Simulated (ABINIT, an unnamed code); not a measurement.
**Excitons of BaTiO3 (P4mm): kernels and approximations**

Aim: the absorption spectrum of BaTiO3 (P4mm) with electron-hole interaction, and what each part of the kernel does.

Program: ABINIT 10.8.3. Level of theory: PBE and many-body steps on it, plane waves. Results are calculated unless marked as measured.

Most raw output is cut from this account.

## 1. Starting point

Symmetry: P4mm, No. 99, tetragonal system. Conventional cell: a = 3.990 Å, b = 3.990 Å, c = 4.023 Å, α = 90.00°, β = 90.00°, γ = 90.00°. Nearest to Ba lie 12 O at 2.80 to 2.87 Å. Ti has 6 O at 1.84 to 2.18 Å nearest. O has 2 Ti at 1.84 to 2.18 Å and 4 Ba at 2.82 Å nearest. O has 2 Ti at 2.00 Å and 4 Ba at 2.80 to 2.87 Å nearest. Farther neighbours and most contacts between anions are not listed.

The cell and positions come from the Crystallography Open Database and are kept as given unless a step says otherwise. Spin-orbit coupling is left out unless a step names it.

## 2. Empty states on the mesh, 4×4×4 mesh, 83 bands

This step: ABINIT 10.8.3; DFT, PBE, plane waves, norm-conserving pseudopotentials.

The sums over transitions need many empty states on a uniform mesh; this step solves for them.

run.abi reads:

```
acell 3*1.0 Angstrom
rprim 
  3.990480000000 0.000000000000 0.000000000000
  0.000000000000 3.990480000000 0.000000000000
  0.000000000000 0.000000000000 4.023030000000
ntypat 3
znucl 56 22 8
natom 5
typat 1 2 3 3 3
xred 
  0.000000000000 0.000000000000 0.000000000000
  0.500000000000 0.500000000000 0.522000000000
  0.500000000000 0.500000000000 0.979000000000
  0.500000000000 0.000000000000 0.488000000000
  0.000000000000 0.500000000000 0.488000000000
pp_dirpath "pseudos"
pseudos "Ba.upf, Ti.upf, O.upf"
ecut 38
ngkpt 4 4 4
nshiftk 1
shiftk 0 0 0
kptopt 1
chksymbreak 0
iscf -2
irdden 1
istwfk *1
nband 83
nbdbuf 6
tolwfr 1e-09
nstep 60
prtvol 0
indata_prefix "in"
outdata_prefix "out"
tmpdata_prefix "tmp"
```

On the command line:

```
> OMP_NUM_THREADS=1 mpirun -n 4 abinit run.abi > log
```

It took 62 s on 4 MPI ranks of Arm Neoverse V1, shared host; peak memory 0.39 GiB.

This step gave:

```yaml
gap: 1.851 eV
k_of_the_valence_top: 0.5, 0.5, 0.5
k_of_the_conduction_bottom: 0, 0, 0
least_direct_gap: 2.222 eV
k_points_computed: 18
lowest_point_of_the_top_converged_band_above_the_valence_top: 43.55 eV
```

On this mesh the gap is 1.851 eV.

The density comes from a self-consistent run that is not shown.

## 3. Screening, 4×4×4 mesh, 77 bands, screening to 119.7 eV

The RPA dielectric matrix is built and inverted for each q.

This step: RPA screening on PBE, plane waves, norm-conserving pseudopotentials.

run.abi, as its differences from that of step 2:

```diff
@@ -23,10 +23,11 @@
 chksymbreak 0
-iscf -2
-irdden 1
 istwfk *1
-nband 83
-nbdbuf 6
-tolwfr 1e-09
-nstep 60
-prtvol 0
+occopt 1
+irdwfk 1
+optdriver 3
+nband 77
+ecuteps 4.4
+inclvkb 2
+awtr 1
+symchi 1
 indata_prefix "in"
```

Wall time 97 s (4 MPI ranks); peak memory 1.4 GiB.

Numbers from this step:

* ε∞ with local fields, on this mesh, along the program's q direction: 5.798
* the same without local fields: 6.412
* plasma frequency: 29.34 eV
* plane waves in the screening matrix: 179

Local fields lower ε∞ by 10 %. On a Γ-centred mesh this coarse the value itself is usually too large, while a short band sum pulls it down.

## 4. Self-energy, 4×4×4 mesh, 77 bands, screening to 119.7 eV

The self-energy is evaluated for the states that the input lists, and the levels follow from it, in one-shot runs by the linearised quasiparticle equation.

This step: G0W0 on PBE, plane waves, norm-conserving pseudopotentials.

run.abi, as its differences from that of step 3:

```diff
@@ -26,8 +26,17 @@
 irdwfk 1
-optdriver 3
+optdriver 4
 nband 77
+gwcalctyp 0
+ecutsigx 38
+symsigma 1
+nkptgw 2
+kptgw 
+  0.5000000000 0.5000000000 0.5000000000
+  0.0000000000 0.0000000000 0.0000000000
+bdgw 
+  18 23
+  19 23
 ecuteps 4.4
-inclvkb 2
-awtr 1
-symchi 1
+irdscr 1
+ppmodel 1
 indata_prefix "in"
```

Wall time 12 s (4 MPI ranks); peak memory 1 GiB; 47 s of CPU time.

This step gave:

```
G0W0 gap on the points computed              : 3.435 eV
starting gap on the mesh                     : 1.851 eV
k of the valence top                         : 0.5, 0.5, 0.5
k of the conduction bottom                   : 0, 0, 0
least direct G0W0 gap on the computed points : 3.811 eV
```

The gap on the mesh goes from 1.85 eV to 3.43 eV, a correction of +1.58 eV.

The gap opens by 1.584 eV; the next steps shift the empty bands rigidly by 1.584 eV.

## 5. Excitons

Light makes an electron and a hole together. The Bethe-Salpeter equation adds their screened attraction and their exchange, in a window of bands around the gap.

This step: Bethe-Salpeter equation on PBE with a scissors shift, plane waves, norm-conserving pseudopotentials.

run.abi, as its differences from that of step 4:

```diff
@@ -26,17 +26,17 @@
 irdwfk 1
-optdriver 4
-nband 77
-gwcalctyp 0
-ecutsigx 38
-symsigma 1
-nkptgw 2
-kptgw 
-  0.5000000000 0.5000000000 0.5000000000
-  0.0000000000 0.0000000000 0.0000000000
-bdgw 
-  18 23
-  19 23
-ecuteps 4.4
+optdriver 99
+bs_calctype 1
+mbpt_sciss 1.584 eV
+bs_loband 15
+nband 26
+bs_exchange_term 1
+bs_coulomb_term 11
+bs_coupling 0
+bs_algorithm 1
+bs_freq_mesh 0 10 0.1 eV
+zcut 0.15 eV
+ecuteps 4
+ecutwfn 19
+inclvkb 2
 irdscr 1
-ppmodel 1
 indata_prefix "in"
```

It took 3.2 min on 4 MPI ranks; peak memory 0.59 GiB.

Numbers from this step:

```yaml
direct_gap_of_the_transition_levels: 3.806 eV
transitions_in_the_window: 2304
first_strong_exciton_over_a_fiftieth_of_the_strongest_listed: 3.307 eV
lowest_state: 3.307 eV
binding_of_the_lowest_state_below_the_direct_gap: 0.4989 eV
coulomb_term_of_one_mesh_cell: 0.4407 eV
```

The binding is 1.1 times the screened Coulomb term of one mesh cell (0.44 eV), so it is not shown settled.

The lowest state lies at 3.307 eV, 0.499 eV under the direct gap.

Lines within 3 meV are set at the lowest of them, and the highest group, which the list may cut short, is left out. Exciton lines, with heights relative to the strongest:

```csv
position (eV),lines merged,"oscillator strength, relative"
3.307,2,100
3.422,1,0.0
3.583,2,51
3.644,2,0.1
3.701,2,0.0
3.708,1,0.0
3.724,1,5.4
3.757,2,37
3.878,2,13
```

The ε₂ has structure finer than the step of the table below, so its rows give means over 0.5 eV, whole bins alone (the curve runs from 0 to 10 eV). Peaks (eV: height): BSE 4.80: 8.69, 6.80: 5.39; no electron-hole interaction 5.90: 9.07, 7.40: 5.26; Kohn-Sham, no shift 4.30: 9.11, 5.80: 5.31.

Mean over the three Cartesian directions of q; broadening 0.15 eV; transition window only. Limits: finite bands, cutoff and mesh; no spin-orbit coupling; coarse k mesh; exciton not shown settled in the k mesh. Table of ε₂ by photon energy; means over each step:

```csv
photon energy (eV),BSE,no electron-hole interaction,"Kohn-Sham, no shift"
0.5,0.0183,0.0109,0.0328
1.0,0.0399,0.0230,0.0771
1.5,0.0698,0.0380,0.167
2.0,0.121,0.0587,0.663
2.5,0.243,0.0924,1.83
3.0,1.05,0.164,1.84
3.5,2.71,0.512,3.85
4.0,2.86,1.75,7.47
4.5,6.29,1.78,7.41
5.0,7.28,3.35,4.13
5.5,5.05,6.89,3.42
6.0,3.68,7.95,4.41
6.5,3.22,4.52,3.31
7.0,3.61,3.19,2.43
7.5,2.63,4.58,2.47
8.0,2.16,3.39,2.38
8.5,2.09,2.64,1.69
9.0,2.26,2.38,1.53
9.5,1.59,2.51,0.747
```

## 6. Triplet (no exchange term)

run.abi, as its differences from that of step 5:

```diff
@@ -29,5 +29,5 @@
 mbpt_sciss 1.584 eV
-bs_loband 15
-nband 26
-bs_exchange_term 1
+bs_loband 14
+nband 25
+bs_exchange_term 0
 bs_coulomb_term 11
@@ -35,3 +35,3 @@
 bs_algorithm 1
-bs_freq_mesh 0 10 0.1 eV
+bs_freq_mesh 0 8 0.05 eV
 zcut 0.15 eV
```

Run time: 3 min. Hardware: 4 MPI ranks; peak memory 0.59 GiB; 12 min of CPU time.

The lowest triplet lies at 3.295 eV; without spin-orbit coupling triplets are dark, so no spectrum is read.

## 7. Beyond Tamm-Dancoff

run.abi, as its differences from that of step 6:

```diff
@@ -29,7 +29,7 @@
 mbpt_sciss 1.584 eV
-bs_loband 14
-nband 25
-bs_exchange_term 0
+bs_loband 17
+nband 24
+bs_exchange_term 1
 bs_coulomb_term 11
-bs_coupling 0
+bs_coupling 1
 bs_algorithm 1
```

The job ended after 1.8 min (4 MPI ranks; peak memory 0.56 GiB; 7.2 min of CPU time).

Numbers from this step:

| Item | Value |
| --- | --- |
| direct gap of the transition levels | 3.806 eV |
| transitions in the window | 1024 |
| lowest state | 3.31 eV |
| binding of the lowest state below the direct gap | 0.4956 eV |
| Coulomb term of one mesh cell | 0.4407 eV |

The binding is 1.1 times the screened Coulomb term of one mesh cell (0.44 eV), so it is not shown settled.

The lowest state lies at 3.310 eV, 0.496 eV under the direct gap.

## 8. Model screening

run.abi, as its differences from that of step 7:

```diff
@@ -29,9 +29,9 @@
 mbpt_sciss 1.584 eV
-bs_loband 17
-nband 24
+bs_loband 15
+nband 26
 bs_exchange_term 1
-bs_coulomb_term 11
-bs_coupling 1
-bs_algorithm 1
-bs_freq_mesh 0 8 0.05 eV
+bs_coulomb_term 21
+bs_coupling 0
+bs_algorithm 2
+bs_freq_mesh 0 10 0.1 eV
 zcut 0.15 eV
@@ -40,3 +40,6 @@
 inclvkb 2
-irdscr 1
+mdf_epsinf 5.8
+irdden 1
+bs_haydock_niter 300
+bs_haydock_tol -0.02 0
 indata_prefix "in"
```

It took 2.4 min on 4 MPI ranks; peak memory 0.56 GiB.

This step gave:

```
direct gap of the transition levels : 3.806 eV
transitions in the window           : 2304
Coulomb term of one mesh cell       : 0.4407 eV
```

## 9. Empty states on the mesh, 4×4×4 mesh, 37 bands

This step: DFT, PBE, plane waves, norm-conserving pseudopotentials.

run.abi, as its differences from that of step 8:

```diff
@@ -20,26 +20,13 @@
 nshiftk 1
-shiftk 0 0 0
-kptopt 1
+shiftk 0.11 0.21 0.31
+kptopt 3
 chksymbreak 0
+iscf -2
+irdden 1
 istwfk *1
-occopt 1
-irdwfk 1
-optdriver 99
-bs_calctype 1
-mbpt_sciss 1.584 eV
-bs_loband 15
-nband 26
-bs_exchange_term 1
-bs_coulomb_term 21
-bs_coupling 0
-bs_algorithm 2
-bs_freq_mesh 0 10 0.1 eV
-zcut 0.15 eV
-ecuteps 4
-ecutwfn 19
-inclvkb 2
-mdf_epsinf 5.8
-irdden 1
-bs_haydock_niter 300
-bs_haydock_tol -0.02 0
+nband 37
+nbdbuf 4
+tolwfr 1e-09
+nstep 60
+prtvol 0
 indata_prefix "in"
```

Run time: 71 s. Hardware: 4 MPI ranks; peak memory 0.44 GiB.

Numbers from this step:

* gap: 1.975 eV
* k of the valence top: -0.4725, -0.4475, -0.4225
* k of the conduction bottom: 0.0275, 0.0525, 0.0775
* least direct gap: 2.340 eV
* k points computed: 64
* lowest point of the top converged band, above the valence top: 13.47 eV

On this mesh the gap is 1.975 eV.

## 10. Shifted k mesh (4×4×4)

This step: Bethe-Salpeter equation on PBE with a scissors shift, plane waves, norm-conserving pseudopotentials.

run.abi, as its differences from that of step 9:

```diff
@@ -23,10 +23,23 @@
 chksymbreak 0
-iscf -2
+istwfk *1
+occopt 1
+irdwfk 1
+optdriver 99
+bs_calctype 1
+mbpt_sciss 1.584 eV
+bs_loband 12
+nband 27
+bs_exchange_term 1
+bs_coulomb_term 21
+bs_coupling 0
+bs_algorithm 2
+bs_freq_mesh 0 10 0.1 eV
+zcut 0.15 eV
+ecuteps 3
+ecutwfn 19
+inclvkb 2
+mdf_epsinf 5.8
 irdden 1
-istwfk *1
-nband 37
-nbdbuf 4
-tolwfr 1e-09
-nstep 60
-prtvol 0
+bs_haydock_niter 300
+bs_haydock_tol -0.02 0
 indata_prefix "in"
```

Run time: 7.1 min. Hardware: 4 MPI ranks; peak memory 1.3 GiB.

Numbers from this step:

```yaml
direct_gap_of_the_transition_levels: 3.924 eV
transitions_in_the_window: 4032
coulomb_term_of_one_mesh_cell: 0.4407 eV
```

The ε₂ has structure finer than the step of the table below, so its rows give means over 0.5 eV, whole bins alone (the curve runs from 0 to 10 eV). Peaks (eV: height): BSE 4.90: 8.58; no electron-hole interaction 5.90: 8.08, 8.50: 4.88; Kohn-Sham, no shift 4.30: 8.09, 6.90: 4.90.

Mean over the three Cartesian directions of q; broadening 0.15 eV; transition window only. Limits: finite bands, cutoff and mesh; no spin-orbit coupling; coarse k mesh; exciton not shown settled in the k mesh. Table of ε₂ by photon energy; means over each step:

```csv
photon energy (eV),BSE,no electron-hole interaction,"Kohn-Sham, no shift"
0.5,0.0184,0.0111,0.0312
1.0,0.0395,0.0232,0.0712
1.5,0.0676,0.0380,0.142
2.0,0.112,0.0579,0.411
2.5,0.201,0.0883,1.47
3.0,0.557,0.145,2.03
3.5,2.23,0.334,4.34
4.0,3.16,1.29,7.44
4.5,6.60,1.94,6.90
5.0,7.75,3.79,4.30
5.5,5.28,7.07,3.57
6.0,4.76,7.34,3.66
6.5,4.34,4.59,3.92
7.0,4.32,3.58,4.43
7.5,4.28,3.69,3.90
8.0,3.83,3.76,3.75
8.5,2.83,4.55,3.96
9.0,2.96,3.90,3.15
9.5,2.88,3.73,2.18
```

## 11. Empty states on the mesh, 6×6×6 mesh, 37 bands

This step: DFT, PBE, plane waves, norm-conserving pseudopotentials.

run.abi, as its differences from that of step 10:

```diff
@@ -18,3 +18,3 @@
 ecut 38
-ngkpt 4 4 4
+ngkpt 6 6 6
 nshiftk 1
@@ -23,23 +23,10 @@
 chksymbreak 0
+iscf -2
+irdden 1
 istwfk *1
-occopt 1
-irdwfk 1
-optdriver 99
-bs_calctype 1
-mbpt_sciss 1.584 eV
-bs_loband 12
-nband 27
-bs_exchange_term 1
-bs_coulomb_term 21
-bs_coupling 0
-bs_algorithm 2
-bs_freq_mesh 0 10 0.1 eV
-zcut 0.15 eV
-ecuteps 3
-ecutwfn 19
-inclvkb 2
-mdf_epsinf 5.8
-irdden 1
-bs_haydock_niter 300
-bs_haydock_tol -0.02 0
+nband 37
+nbdbuf 4
+tolwfr 1e-09
+nstep 60
+prtvol 0
 indata_prefix "in"
```

Elapsed: 3.9 min, on 4 MPI ranks; peak memory 0.86 GiB.

This step gave:

```yaml
gap: 1.908 eV
k_of_the_valence_top: -0.4817, -0.465, -0.4483
k_of_the_conduction_bottom: 0.0183, 0.035, 0.0517
least_direct_gap: 2.271 eV
k_points_computed: 216
lowest_point_of_the_top_converged_band_above_the_valence_top: 13.41 eV
```

On this mesh the gap is 1.908 eV.

## 12. Denser, shifted k mesh (6×6×6)

This step: Bethe-Salpeter equation on PBE with a scissors shift, plane waves, norm-conserving pseudopotentials.

run.abi, as its differences from that of step 11:

```diff
@@ -23,10 +23,23 @@
 chksymbreak 0
-iscf -2
+istwfk *1
+occopt 1
+irdwfk 1
+optdriver 99
+bs_calctype 1
+mbpt_sciss 1.584 eV
+bs_loband 16
+nband 26
+bs_exchange_term 1
+bs_coulomb_term 21
+bs_coupling 0
+bs_algorithm 2
+bs_freq_mesh 0 10 0.1 eV
+zcut 0.15 eV
+ecuteps 3
+ecutwfn 19
+inclvkb 2
+mdf_epsinf 5.8
 irdden 1
-istwfk *1
-nband 37
-nbdbuf 4
-tolwfr 1e-09
-nstep 60
-prtvol 0
+bs_haydock_niter 300
+bs_haydock_tol -0.02 0
 indata_prefix "in"
```

It took 18 min on 4 MPI ranks; peak memory 2.8 GiB.

Numbers from this step:

```
direct gap of the transition levels : 3.855 eV
transitions in the window           : 6480
Coulomb term of one mesh cell       : 0.2938 eV
```

## 13. Window without empty bands

run.abi, as its differences from that of step 12:

```diff
@@ -18,6 +18,6 @@
 ecut 38
-ngkpt 6 6 6
+ngkpt 4 4 4
 nshiftk 1
-shiftk 0.11 0.21 0.31
-kptopt 3
+shiftk 0 0 0
+kptopt 1
 chksymbreak 0
@@ -29,17 +29,14 @@
 mbpt_sciss 1.584 eV
-bs_loband 16
-nband 26
+bs_loband 18
+nband 20
 bs_exchange_term 1
-bs_coulomb_term 21
+bs_coulomb_term 11
 bs_coupling 0
-bs_algorithm 2
-bs_freq_mesh 0 10 0.1 eV
+bs_algorithm 1
+bs_freq_mesh 0 7 0.05 eV
 zcut 0.15 eV
-ecuteps 3
+ecuteps 4
 ecutwfn 19
 inclvkb 2
-mdf_epsinf 5.8
-irdden 1
-bs_haydock_niter 300
-bs_haydock_tol -0.02 0
+irdscr 1
 indata_prefix "in"
```

Wall time 2.7 s (4 MPI ranks); peak memory 0.06 GiB.

The run stopped with an error after 2.7 s.

The program's words: BSp%nbnds cannot be smaller than homo while BSp%nbnds = 20 and Dtset%nelect =    40.00

The fault put into this input: window without empty bands.

## 14. The runs together

Times are wall times on 4 MPI ranks of Arm Neoverse V1, shared host, good to a factor of about two.

```csv
run,mesh,transitions,broadening (eV),direct gap (eV),lowest state (eV),binding (eV),mesh cell's term (eV),tallest peak (eV),height,time
excitons,4×4×4,2304,0.15,3.806,3.307,0.499,0.441,4.80,8.69,3.2 min
triplet (no exchange term),4×4×4,2240,0.15,3.806,3.295,0.511,0.441,-,-,3 min
beyond Tamm-Dancoff,4×4×4,1024,0.15,3.806,3.310,0.496,0.441,4.90,7.40,1.8 min
model screening,4×4×4,2304,0.15,3.806,-,-,0.441,4.90,8.77,2.4 min
shifted k mesh (4×4×4),4×4×4,4032,0.15,3.924,-,-,0.441,4.90,8.58,7.1 min
"denser, shifted k mesh (6×6×6)",6×6×6,6480,0.15,3.855,-,-,0.294,4.90,7.07,18 min
```

## 15. Results

- excitons: lowest state 3.307 eV (not settled in the k mesh)
- triplet (no exchange term): lowest state 3.295 eV (not settled in the k mesh)
- beyond Tamm-Dancoff: lowest state 3.310 eV (not settled in the k mesh)
- model screening: tallest peak 4.9 eV
- shifted k mesh (4×4×4): tallest peak 4.9 eV
- denser, shifted k mesh (6×6×6): tallest peak 4.9 eV

In words: On the 4×4×4 mesh the lowest exciton lies at 3.307 eV, 0.499 eV below the direct gap; one cell of the mesh carries a screened Coulomb term of 0.44 eV by a cubic estimate, rough for this lattice, so this binding is not shown settled. Triplet (no exchange term), against «excitons (4×4×4)»: the lowest state moves by −0.012 eV (keys changed: bs_loband, nband, bs_exchange_term and bs_freq_mesh). Triplets are dark. Beyond Tamm-Dancoff, against «excitons (4×4×4)»: the lowest state stays within 0.01 eV (keys changed: bs_loband, nband, bs_coupling and bs_freq_mesh). Model screening, against «excitons (4×4×4)»: the tallest peak goes from 4.80 eV to 4.90 eV (keys changed: bs_coulomb_term, bs_algorithm, irdscr, mdf_epsinf, irdden, bs_haydock_niter and bs_haydock_tol). Shifted k mesh (4×4×4), against «model screening (4×4×4)»: the tallest peak stays (keys changed: shiftk, kptopt, bs_loband, nband and ecuteps). Denser, shifted k mesh (6×6×6), against «shifted k mesh (4×4×4)»: the tallest peak stays (keys changed: ngkpt, bs_loband, nband and the band window). For «beyond Tamm-Dancoff» the program prints the energy to 0.01 eV alone, so further digits and smaller shifts mean nothing. A rigid shift treats all transitions alike. In the G0W0 table the openings from the upper filled bands to the empty bands at the same k run from +1.59 to +2.00 eV (median +1.96), where the shift is +1.58 eV, so peaks stand off by such differences. Lines within a few meV of each other can be one level split by numerical noise, or distinct levels. Screening is static and electronic alone, and only transitions inside the band window count. The 4×4×4 mesh is coarse for this cell, which bears on the long-range parts of exchange and screening. The many-body steps are scalar-relativistic: spin-orbit coupling is not in them.

[Paths, hosts, dates, memory and timing lines, banners, echoed tables and standing remarks are left out of the program output.]

[Logs are printed without paths, hosts, clocks, repeated set-up lines and the standing remarks that a program may print on its own settings, such as how far it seeks lower states.]

[Runs of the session that timed out or met a known fault of the program may be left out.]

[Hosts, paths, dates, database ids (printed as entryN), source tags and the programs' standing remarks are cut or masked in the printed files.]

[G0W0 gaps are taken among the corrected bands and points alone; a level outside them can change the order at an edge.]

[Where the unnamed code stands beside ABINIT at settings called matched, ABINIT's density can come from a denser mesh and the files from another edition; pairs whose starting gaps differed by over 0.03 eV were left out, so agreement reads better than it is.]
